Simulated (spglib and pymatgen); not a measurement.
This cell was written in a non-standard basis with a shifted origin.

```yaml
crystal:
  lattice:
    - [-2.38545, 10.36764, 5.39298]
    - [2.28688, 11.70020, 0.37165]
    - [-2.28568, 16.52718, 2.25916]
  atoms:
    - { symbol: Ga, position: [0.55449, 0.09175, 0.49324] }
    - { symbol: Mo, position: [0.55449, 0.09175, 0.09060] }
    - { symbol: Mo, position: [0.96819, 0.09175, 0.68231] }
    - { symbol: Mo, position: [0.14079, 0.67805, 0.50971] }
    - { symbol: Mo, position: [0.55449, 0.50545, 0.68231] }
    - { symbol: S, position: [0.55449, 0.09175, 0.86017] }
    - { symbol: S, position: [0.01599, 0.09175, 0.39381] }
    - { symbol: S, position: [0.09299, 0.63025, 0.31681] }
    - { symbol: S, position: [0.55449, 0.09175, 0.35585] }
    - { symbol: S, position: [0.55449, 0.54670, 0.89959] }
    - { symbol: S, position: [0.09954, 0.63680, 0.80949] }
    - { symbol: S, position: [0.55449, 0.55325, 0.39381] }
    - { symbol: S, position: [0.00944, 0.09175, 0.89959] }
```

### Question
What is the symmetry of this crystal? Give space group, standard cell and sites.

### Answer
Trigonal, point group 3m, Pearson symbol hR13; the primitive cell holds 13 atoms. Sites, in one of the equivalent choices of origin:

Space group R3m, hexagonal axes (No. 160); a = b = 6.9871 Å, c = 16.8367 Å, α = β = 90.00°, γ = 120.00°

| atom | site | symmetry | x | y | z |
|---|---|---|---|---|---|
| Ga | 3a | 3m | 0.0000 | 0.0000 | 0.0007 |
| Mo | 9b | .m | 0.0575 | 0.5288 | 0.1322 |
| Mo | 3a | 3m | 0.0000 | 0.0000 | 0.5981 |
| S | 3a | 3m | 0.0000 | 0.0000 | 0.3676 |
| S | 9b | .m | 0.3634 | 0.1817 | 0.0437 |
| S | 3a | 3m | 0.0000 | 0.0000 | 0.8633 |
| S | 9b | .m | 0.1538 | 0.3077 | 0.2089 |

Structure: Materials Project mp-559694, relaxed with DFT. Worked out with spglib and pymatgen to 0.01 Å.
